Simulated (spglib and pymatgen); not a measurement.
```cif
data_F12K2Pd2Rb4
_chemical_formula_sum 'K2 Rb4 Pd2 F12'
_space_group_name_H-M_alt 'I4/mmm'
_space_group_IT_number 139
_space_group_name_Hall '-I 4 2'
_cell_length_a 6.38303
_cell_length_b 6.38303
_cell_length_c 9.46423
_cell_angle_alpha 90.000
_cell_angle_beta 90.000
_cell_angle_gamma 90.000
loop_
_atom_site_label
_atom_site_type_symbol
_atom_site_symmetry_multiplicity
_atom_site_Wyckoff_symbol
_atom_site_fract_x
_atom_site_fract_y
_atom_site_fract_z
_atom_site_occupancy
K1 K 2 b 0.00000 0.00000 0.50000 1
Rb1 Rb 4 d 0.00000 0.50000 0.25000 1
Pd1 Pd 2 a 0.00000 0.00000 0.00000 1
F1 F 8 h 0.22120 0.22120 0.00000 1
F2 F 4 e 0.00000 0.00000 0.23315 1
```

Q: Which lines does a powder of this crystal give with Ag Kα radiation (λ = 0.560885 Å)?

A: Simulated powder pattern, Ag Kα, λ = 0.560885 Å (kinematic, ideal powder, no thermal factors, no anomalous dispersion; the 30 strongest lines at most, above 1 %, up to 2θ = 30°):

| 2θ (°) | d (Å) | I/Imax (%) | hkl |
|---|---|---|---|
| 6.08 | 5.292 | 28 | (101) |
| 9.85 | 3.266 | 100 | (112) |
| 10.08 | 3.192 | 48 | (200) |
| 11.38 | 2.828 | 4.3 | (103) |
| 11.78 | 2.733 | 5.5 | (211) |
| 12.17 | 2.646 | 13 | (202) |
| 13.61 | 2.366 | 25 | (004) |
| 14.28 | 2.257 | 43 | (220) |
| 16.97 | 1.901 | 23 | (204) |
| 17.38 | 1.857 | 41 | (312) |
| 17.78 | 1.815 | 2.6 | (105) |
| 18.55 | 1.740 | 5.2 | (321) |
| 19.78 | 1.633 | 31 | (224) |
| 20.24 | 1.596 | 14 | (400) |
| 20.48 | 1.578 | 1.9 | (215)+(006) |
| 20.93 | 1.544 | 2.7 | (323) |
| 21.15 | 1.528 | 2.1 | (411) |
| 21.71 | 1.489 | 12 | (116) |
| 22.56 | 1.434 | 11 | (332) |
| 22.66 | 1.427 | 11 | (420) |
| 23.69 | 1.366 | 2.3 | (422) |
| 24.48 | 1.323 | 15 | (404)+(107) |
| 25.05 | 1.293 | 2.4 | (325)+(226) |
| 26.08 | 1.243 | 13 | (316) |
| 26.53 | 1.222 | 14 | (424)+(217) |
| 26.80 | 1.210 | 13 | (512) |
| 27.43 | 1.183 | 2.6 | (008) |
| 28.78 | 1.128 | 4.0 | (440) |
| 29.29 | 1.109 | 4.3 | (208) |
| 29.85 | 1.089 | 4.8 | (336) |

Coordinates from mp-1205859 of the Materials Project (computed, not measured). (spglib and pymatgen; tolerance 0.01 Å.)
